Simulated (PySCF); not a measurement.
Gas-phase reaction: CCl4 + 3 C2H6 → 4 CH3Cl + C3H6 (propylene)

Method: PySCF energies plus ideal-gas RRHO corrections (1 bar). Table values come from the NASA 1993 polynomials. † marks an energy on the PBE0/def2-TZVP geometry and frequencies. All species are closed-shell singlets.

Levels: a) PBE0/def2-QZVP†; b) BLYP/def2-TZVP†; c) HF/def2-TZVP†.

Q: Order the levels by the distance of their ΔH°(298 K) from the table for this reaction, closest first.

A: a (-3 kJ), b (-36 kJ), c (-77 kJ)

The table gives 39 kJ. The order holds for this reaction alone, and for the 1993 entries, some of which have been revised since.
